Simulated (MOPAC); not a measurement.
Potential energy surface of H₂Na, doublet: collinear Na-H-H surface. Scanned: Na-H distance and H-H distance.

Cartesian coordinates as functions of the variables (Å; names that start with a are angles):
```
Na  0  0  -r1
H  0  0  0
H  0  0  r2
```

Calculation: PM7, unrestricted, heats of formation (MOPAC 23.2.5).

Energy in kJ/mol above the lowest grid point; x is the Na-H distance (Å), y the H-H distance (Å).

```csv
y \ x,1.61,1.77,1.91,2.08,2.23,2.44,2.59,2.81,3.12,3.54,4.12,4.78,5.48
2.15,430.0,461.6,503.1,561.8,613.7,598.7,591.4,583.9,577.7,573.9,559.4,559.3,572.5
1.88,424.1,454.6,495.0,552.1,582.8,568.1,596.2,588.7,582.5,578.7,542.4,542.3,577.3
1.61,409.8,437.8,475.5,527.7,536.0,521.7,514.8,507.7,593.2,589.4,496.7,588.0,588.0
1.41,389.6,413.6,446.5,470.0,455.8,442.5,435.9,429.2,423.6,420.0,418.8,418.7,418.7
1.19,356.5,369.8,326.4,304.6,291.4,279.0,272.9,266.7,261.3,258.0,256.8,256.8,637.5
1.14,347.8,312.9,286.2,264.2,251.0,238.5,232.4,226.1,220.7,217.4,216.2,216.1,216.2
1.03,273.7,227.6,200.5,178.2,164.8,152.0,145.8,139.4,133.9,130.6,129.4,129.4,129.4
0.92,201.6,154.5,126.9,104.1,90.4,77.4,70.9,64.4,58.8,55.5,54.3,54.2,54.2
0.88,181.2,133.7,105.8,82.9,69.0,55.9,49.4,42.8,37.2,33.8,32.6,32.6,32.6
0.81,157.7,109.2,80.9,57.5,43.4,30.0,23.4,16.6,10.9,7.4,6.3,6.2,6.2
0.75,154.3,104.9,76.0,52.2,37.8,24.2,17.4,10.5,4.7,1.2,0.1,0.0,0.0
0.69,172.6,122.1,92.5,68.3,53.6,39.7,32.8,25.7,19.7,16.2,15.0,15.0,15.0
0.63,220.4,168.6,138.3,113.4,98.4,84.1,77.1,69.8,63.7,60.1,58.9,58.8,58.9
```

Points that lie below all their neighbours on the grid: x = 4.78, y = 0.75 (0.0 kJ/mol).
